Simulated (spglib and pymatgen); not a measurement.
The cell below is in an arbitrary setting: basis, origin, orientation and order of atoms are not standard.

```
Ba2TbSnO6
1.0
    4.32808     8.65616     4.32808
    0.00000     4.32808     4.32808
    8.65616     8.65616     8.65616
Ba O Sn Tb
2 6 1 1
Direct
  0.33361   0.38426   0.06063
  0.33361   0.38426   0.56063
  0.33361   0.86508   0.07022
  0.85279   0.86508   0.55104
  0.81443   0.90344   0.07022
  0.81443   0.38426   0.07022
  0.33361   0.90344   0.55104
  0.85279   0.38426   0.55104
  0.33361   0.38426   0.31063
  0.33361   0.38426   0.81063
```

Problem. What is the symmetry of this crystal? Give space group, standard cell and sites.

Solution. Cubic, point group m-3m, Pearson symbol cF40; the primitive cell holds 10 atoms. Sites, in one of the equivalent choices of origin:

Space group Fm-3m (No. 225); a = b = c = 8.656 Å, α = β = γ = 90.00°

```csv
atom,site,symmetry,x,y,z
Ba,8c,-43m,0.2500,0.2500,0.2500
Tb,4a,m-3m,0.0000,0.0000,0.0000
Sn,4b,m-3m,0.5000,0.5000,0.5000
O,24e,4m.m,0.0000,0.0000,0.2596
```

Structure: Materials Project mp-1228305, relaxed with DFT. Analysis: spglib and pymatgen, 0.01 Å.
